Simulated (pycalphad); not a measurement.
# Phase fractions of Al-0.7795Li-4.331Mg (wt.%)

CALPHAD calculation (pycalphad, COST 507 light-alloy database (1999)), 1 atm. The database dates from 1999; later assessments differ in places, in temperatures and in the compounds included. Phase fractions are per mole of atoms. Diffusion is slow at the low end, where real alloys seldom reach equilibrium.

```json
[
 {"T (K)": "920", "liquid": "1.000", "fcc": "-", "ALLI": "-", "ALMG_BETA": "-"},
 {"T (K)": "880", "liquid": "0.185", "fcc": "0.815", "ALLI": "-", "ALMG_BETA": "-"},
 {"T (K)": "840", "liquid": "-", "fcc": "1.000", "ALLI": "-", "ALMG_BETA": "-"},
 {"T (K)": "520", "liquid": "-", "fcc": "1.000", "ALLI": "[?]", "ALMG_BETA": "-"},
 {"T (K)": "480", "liquid": "-", "fcc": "[?]", "ALLI": "[?]", "ALMG_BETA": "[?]"},
 {"T (K)": "440", "liquid": "-", "fcc": "0.911", "ALLI": "0.033", "ALMG_BETA": "0.056"},
 {"T (K)": "400", "liquid": "-", "fcc": "0.878", "ALLI": "0.044", "ALMG_BETA": "0.078"},
 {"T (K)": "360", "liquid": "-", "fcc": "0.855", "ALLI": "0.052", "ALMG_BETA": "0.094"}
]
```

Fill in the missing entries.


- 520, ALLI: trace
- 480, fcc: 0.955
- 480, ALLI: 0.019
- 480, ALMG_BETA: 0.026

Database names, with the compositions (at.%) that they take in these runs: ALLI: Al 52 Li 47; ALMG_BETA: Al 61 Mg 39.
